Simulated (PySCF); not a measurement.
Gas-phase reaction: (CH₃)₃SiH + C₃H₈ = vinylsilane + 2 C₂H₆

Method: PySCF energies plus ideal-gas RRHO corrections (1 bar). † marks an energy on the PBE0/def2-TZVP geometry and frequencies; other levels use their own. MP2 and CCSD(T) freeze the core. 6-31G* has spherical d functions here. All species are closed-shell singlets. B3LYP is the form with VWN-RPA correlation. MP2 isn't extrapolated to the basis-set limit; its ΔH°(298 K) is 174.6 kJ in def2-SVP and 190.7 kJ in def2-TZVPP. CCSD(T) isn't extrapolated to the basis-set limit. The harmonic model lacks anharmonicity and excited electronic states, which grow with temperature; levels with a mode under 35 cm⁻¹ are left out. Internal rotation in (CH₃)₃SiH, C₃H₈, vinylsilane, C₂H₆ is treated as a harmonic vibration of one conformer, which makes the entropy rough.

```json
[
 {"level": "B3LYP/6-31G*", "ΔE electronic, kJ": "168", "ΔH°(298 K), kJ": "154", "ΔS°(298 K), J/K": "141", "ΔG°(1800 K), kJ": "-77"},
 {"level": "B3LYP/def2-TZVP†", "ΔE electronic, kJ": "167", "ΔH°(298 K), kJ": "153", "ΔS°(298 K), J/K": "142", "ΔG°(1800 K), kJ": "-78"},
 {"level": "BLYP/def2-TZVP†", "ΔE electronic, kJ": "150", "ΔH°(298 K), kJ": "136", "ΔS°(298 K), J/K": "142", "ΔG°(1800 K), kJ": "-95"},
 {"level": "CCSD(T)/def2-SVP†", "ΔE electronic, kJ": "170", "ΔH°(298 K), kJ": "157", "ΔS°(298 K), J/K": "142", "ΔG°(1800 K), kJ": "-75"},
 {"level": "HF/def2-TZVP†", "ΔE electronic, kJ": "153", "ΔH°(298 K), kJ": "140", "ΔS°(298 K), J/K": "142", "ΔG°(1800 K), kJ": "-91"},
 {"level": "M06-2X/def2-TZVP†", "ΔE electronic, kJ": "198", "ΔH°(298 K), kJ": "185", "ΔS°(298 K), J/K": "142", "ΔG°(1800 K), kJ": "-47"},
 {"level": "MP2/def2-TZVPP†", "ΔE electronic, kJ": "204", "ΔH°(298 K), kJ": "191", "ΔS°(298 K), J/K": "142", "ΔG°(1800 K), kJ": "-41"},
 {"level": "PBE/def2-TZVP†", "ΔE electronic, kJ": "188", "ΔH°(298 K), kJ": "175", "ΔS°(298 K), J/K": "142", "ΔG°(1800 K), kJ": "-57"},
 {"level": "PBE0/def2-SVP†", "ΔE electronic, kJ": "201", "ΔH°(298 K), kJ": "187", "ΔS°(298 K), J/K": "142", "ΔG°(1800 K), kJ": "-44"},
 {"level": "ωB97M-V/def2-TZVP†", "ΔE electronic, kJ": "200", "ΔH°(298 K), kJ": "186", "ΔS°(298 K), J/K": "142", "ΔG°(1800 K), kJ": "-45"},
 {"level": "ωB97X-V/def2-TZVP†", "ΔE electronic, kJ": "201", "ΔH°(298 K), kJ": "188", "ΔS°(298 K), J/K": "142", "ΔG°(1800 K), kJ": "-43"}
]
```
ΔH° is lowest at BLYP/def2-TZVP† and highest at MP2/def2-TZVPP†. No reference value is set beside these.
